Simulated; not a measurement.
DFT, PBE, plane waves, the program's default PAW files: cubic fluorite HfO2, atoms displaced (Hf32O64), 96 atoms. Basis and mesh were picked for this test and aren't claimed converged.

```json
{
 "cell": "10.16, 10.16, 10.16 Å; 90, 90, 90°",
 "distance_to_the_nearest_atom": "2.09 to 2.20 Å",
 "task": "single point",
 "k mesh": "1×1×1",
 "hamiltonian.xc": "pbe",
 "kind_of_files": "paw",
 "scf.occupations.method": "fixed",
 "output.forces": "true",
 "memory maximum (--max-ram)": "200GiB",
 "accuracy": "medium (default)",
 "basis.precision": "auto (default)",
 "basis.xc_grid": "2 (default)",
 "scf.eigensolver.kind": "auto (default)",
 "scf.mixing.algorithm": "auto (default)",
 "scf.mixing.preconditioner": "auto (default)",
 "scf.convergence.dr2_threshold": "1e-06 (default)",
 "scf.lower_state_search": "light (default)",
 "k-points after symmetry": "1",
 "bands_at_the_start": "730",
 "electrons": "1216",
 "plane waves at Γ": "20377",
 "cutoff (eV)": "420",
 "FFT grid": "72×72×72",
 "symmetry_operations": "1"
}
```

Hardware: Arm Neoverse V2, 96 cores on 1 socket, no SMT, 1 L3 cache group.

Times are wall-clock medians of two to five runs, from launch to exit, with nothing else on the machine. Unless noted, each process is bound to its own block of adjacent cores. Build: release build for Arm (Neoverse V2), one process with threads. Other compilers and libraries give other times. Scratch files lie in a memory file system. The time of a restarted run leaves out the earlier run that it starts from.

Started as
```bash
OMP_NUM_THREADS=16 DFT_TIMINGS=1 dft run --backend cpu --threads 16 --max-ram 200GiB --events-out run.ndjson --runs-dir run.runs --progress --plain run.yaml
```
(16 threads, checkpoint.density_extrapolation = not set, checkpoint.read = not set, earlier_run = none (default)) it takes 6.0 s and 8 SCF iterations (all cycles of the run, searches included).

Q: How long does it take after this change: checkpoint.density_extrapolation = none, checkpoint.read = first.ck, earlier_run = first_atom_moved_ang=0.1 orbitals_saved=false?

A: About 12 s (3 runs within 1 %): 2.1× as long. The largest move is in band solves (diag): 4.9 s to 11 s. The band solves carry the change: the iterations make 11742 against 27056 applications of H to a band, at 0.42 against 0.41 ms of diag time each. As resolved by the program: residual threshold (eV) 1e-06 against 1e-07. SCF iterations (all cycles of the run, searches included) go from 8 to 14; applications of H to a band go from 11874 to 27210. Change in the result: energy under 0.001 meV/atom, forces (largest component) 0.12 meV/Å.

Keys are those of the program.
